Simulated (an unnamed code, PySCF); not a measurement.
Gas-phase reaction (SMILES): C=CB(O)C=C [bis(ethenyl)borinic acid] + 7 [H][H] (H2) -> B (BH3) + 4 C (CH4) + O (H2O); energy of full hydrogenation.

Structures are relaxed separately at B3LYP-D3(BJ)/def2-TZVP in the unnamed code, one conformer each, not searched for the lowest. Valence correlation only, unless marked. No spin-orbit coupling. No relativistic terms. CBS marks a two-point X^-3 extrapolation of the correlation energy; Hartree-Fock from the larger set. Unstable Hartree-Fock reference: C=CB(O)C=C. Thermal terms are rigid-rotor harmonic-oscillator values from B3LYP-D3(BJ) frequencies (unnamed code or PySCF) at 298.15 K and 1 atm. 1 Eh = 627.5095 kcal/mol.

| species | E, CCSD(T)/CBS(cc-pVTZ,cc-pVQZ) (unnamed code) (Eh) | E, wB97X-V/def2-TZVPD (unnamed code) (Eh) | H - E (Eh) |
|---|---|---|---|
| C=CB(O)C=C | -256.39699 | -256.74588 | 0.11248 |
| [H][H] (H2) | -1.17450 | -1.17238 | 0.01336 |
| B (BH3) | -26.54901 | -26.60537 | 0.03008 |
| C (CH4) | -40.45816 | -40.51531 | 0.04840 |
| O (H2O) | -76.37426 | -76.43464 | 0.02495 |

Work out ΔE and ΔH at 298.15 K at the first level, then ΔH at the second.


1. ΔE = [(-26.54901) + 4×(-40.45816) + (-76.37426)] - [(-256.39699) + 7×(-1.17450)] = -0.13742 Eh = -86.2 kcal/mol at CCSD(T)/CBS(cc-pVTZ,cc-pVQZ).
2. The terms H - E add up to 0.04263 Eh, so ΔH = (-0.13742 + (0.04263))×627.5095 = -59.5 kcal/mol.
3. At wB97X-V/def2-TZVPD the same steps give ΔE = -93.3 and ΔH = -66.6 kcal/mol, a shift of -7.1 from the first level.
4. These values are not checked against measurement here, since the tables used lack a sound gas-phase enthalpy of formation for at least one species.
